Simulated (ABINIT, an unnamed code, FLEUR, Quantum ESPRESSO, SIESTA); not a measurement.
**Code comparison for LaPd (P1, 4 atoms in the cell)**

Self-consistent single point.

```xyz
4
Lattice="1.9930 -5.5171 0.0000 1.9930 5.5171 0.0000 0.0000 0.0000 4.6583" Properties=species:S:1:pos:R:3 pbc="T T T"
La     1.9582    -4.0224     3.5105
La     1.9922     4.0027     1.1365
Pd     2.0221    -0.9961     3.4830
Pd     1.9993     1.0158     1.1867
```

All programs got the same cell, k-point mesh and kind of occupations (in the unnamed code's words: kpoints.mp_grid.grid = 5 5 4; scf.occupations.method = gaussian; scf.occupations.width = 0.05 eV); potentials, basis and cutoffs are each program's usual ones.

```json
[
 {"code": "Quantum ESPRESSO", "model": "PBEsol, GBRV 1.5 ultrasoft (PBESOL) pseudopotentials", "pressure (GPa)": "-2.96", "largest force (eV/Å)": "0.252", "k-points": "51", "cutoff": "40 Ry"},
 {"code": "FLEUR", "model": "PBEsol, all-electron FLAPW (FLEUR), scalar-relativistic valence", "pressure (GPa)": "–", "largest force (eV/Å)": "0.263", "k-points": "51", "cutoff": "Kmax 3.8 1/bohr"},
 {"code": "unnamed code", "model": "PBEsol, PAW files made with PBE", "pressure (GPa)": "-3.11", "largest force (eV/Å)": "0.247", "k-points": "51", "cutoff": "default"},
 {"code": "SIESTA", "model": "GGA PBEsol, numerical atomic orbitals DZP, PseudoDojo PBEsol standard norm-conserving potentials (rewritten from UPF to PSML)", "pressure (GPa)": "-1.48", "largest force (eV/Å)": "0.424", "k-points": "53", "cutoff": "grid 400 Ry"},
 {"code": "ABINIT", "model": "PBEsol, PAW (JTH v2.0 PBE PAW, files made for PBE)", "pressure (GPa)": "-2.89", "largest force (eV/Å)": "0.256", "k-points": "51", "cutoff": "52 Ry"}
]
```

Size of the force on each atom (eV/Å): Sizes of forces hide their directions.

```json
[
 {"code": "Quantum ESPRESSO", "La1": "0.185", "La2": "0.234", "Pd3": "0.176", "Pd4": "0.252"},
 {"code": "FLEUR", "La1": "0.188", "La2": "0.238", "Pd3": "0.185", "Pd4": "0.263"},
 {"code": "unnamed code", "La1": "0.185", "La2": "0.232", "Pd3": "0.175", "Pd4": "0.247"},
 {"code": "SIESTA", "La1": "0.205", "La2": "0.271", "Pd3": "0.306", "Pd4": "0.424"},
 {"code": "ABINIT", "La1": "0.185", "La2": "0.232", "Pd3": "0.181", "Pd4": "0.256"}
]
```

A dash marks a value that a program does not give, or that is left out as unsure.

The spread over the programs that give each value: pressure within 1.63 GPa; largest force within 0.177 eV/Å.

The starting cell comes from a database of computed structures (which also holds hypothetical and non-ambient phases and stackings), without a prior relaxation at this level. Its atoms were displaced at random from the sites of space group no. 63. On the unnamed code's run: Spin polarisation is off. In the base run, with a pressure of about -3 GPa the cell is away from its equilibrium volume at this level. Without a gap this mesh is coarse (it stands for a supercell whose shortest vector is 19 Å).

Problem. Why do the programs differ, and what cannot be compared?

Solution. Differences of this kind can come from the potentials, where these differ, and from what each basis and cutoff leave unconverged. The valence holds different numbers of electrons (Quantum ESPRESSO 54, FLEUR 54, the unnamed code 58, SIESTA 58, ABINIT 58). The zero of total energies and Fermi levels follows the potentials and each program's conventions, so they are not compared here. SIESTA uses small atom-centred bases, whose incompleteness enters pressures, forces and empty levels differently from a plane-wave cutoff. FLEUR treats all electrons, but the usual bases taken here (sphere radii, linearisation, local orbitals, empty states) were not tested for convergence, so the values are no reference for the others. The unnamed code's pressure is given at a fixed set of plane waves, as the other plane-wave codes print theirs. The programs reduce the same mesh by symmetry to different extents, which changes the work and not the result. In the pressure, SIESTA (by 1.48) lies more than 1 GPa from the median of the plane-wave programs. In the force vectors, SIESTA (by 0.174) lies more than 0.08 eV/Å from the median of the plane-wave programs.

The shared mesh is coarse (it stands for a supercell whose shortest vector is 19 Å), so the values are not converged in it.

Left out of this page: Elk (not drawn, or without a comparable value).

Keys are those of the unnamed code.
